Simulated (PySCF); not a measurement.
Gas-phase reaction: 6 Br₂ + i-Si₄H₁₀ → 4 SiHBr₃ + 3 H₂

Energies from PySCF, thermal terms from the rigid-rotor harmonic-oscillator model, ideal gas at 1 bar. † marks an energy on the PBE0/def2-TZVP geometry and frequencies; other levels use their own. MP2 freezes the core. 6-31G* has spherical d functions here. All species are closed-shell singlets. B3LYP is the form with VWN-RPA correlation. Br: all electrons, no relativistic terms. MP2 isn't extrapolated to the basis-set limit.

| level | ΔH°(298 K), kJ |
|---|---|
| B3LYP/6-31G* | … |
| B3LYP/def2-TZVP† | … |
| HF/def2-TZVP† | … |
| M06-2X/def2-TZVP† | … |
| MP2/def2-TZVPP† | -1706 |
| PBE/def2-TZVP† | -1433 |
| PBE0/def2-SVP† | -1477 |
| ωB97M-V/def2-TZVP† | -1569 |

Some entries are withheld; supply them.


- B3LYP/6-31G*, ΔH°(298 K), kJ: -1391
- B3LYP/def2-TZVP†, ΔH°(298 K), kJ: -1434
- HF/def2-TZVP†, ΔH°(298 K), kJ: -1554
- M06-2X/def2-TZVP†, ΔH°(298 K), kJ: -1583
